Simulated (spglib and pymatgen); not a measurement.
## Cd₂PO₄F in C2/c

```cif
data_Cd16F8O32P8
_chemical_formula_sum 'Cd16 P8 O32 F8'
_space_group_name_H-M_alt 'C2/c'
_space_group_IT_number 15
_space_group_name_Hall '-C 2yc'
_cell_length_a 14.16590
_cell_length_b 6.81228
_cell_length_c 10.73330
_cell_angle_alpha 90.000
_cell_angle_beta 121.386
_cell_angle_gamma 90.000
loop_
_atom_site_label
_atom_site_type_symbol
_atom_site_symmetry_multiplicity
_atom_site_Wyckoff_symbol
_atom_site_fract_x
_atom_site_fract_y
_atom_site_fract_z
_atom_site_occupancy
Cd1 Cd 8 f 0.34130 0.40080 0.15300 1
Cd2 Cd 8 f 0.05260 0.26120 0.48560 1
P1 P 8 f 0.17620 0.41120 0.30550 1
O1 O 8 f 0.30900 0.08040 0.08820 1
O2 O 8 f 0.28800 0.36170 0.31820 1
O3 O 8 f 0.08940 0.46780 0.14500 1
O4 O 8 f 0.13260 0.22840 0.34820 1
F1 F 8 f 0.01380 0.08460 0.89110 1
```

Task: How many optical modes are there at Γ, of which symmetry, and which show in IR and Raman spectra?

Result: Point group 2/m, 32 atoms in the primitive cell, 96 modes. Γ = 24Ag + 24Bg + 24Au + 24Bu. Acoustic: Au + 2Bu. IR active: 23Au + 22Bu. Raman active: 24Ag + 24Bg. Silent: none. (Labels as in phonopy's character tables, standard setting.)

The structure is the DFT-relaxed one (GGA, GGA+U or r2SCAN) of Materials Project entry mp-557910. Worked out with spglib and pymatgen to 0.01 Å.
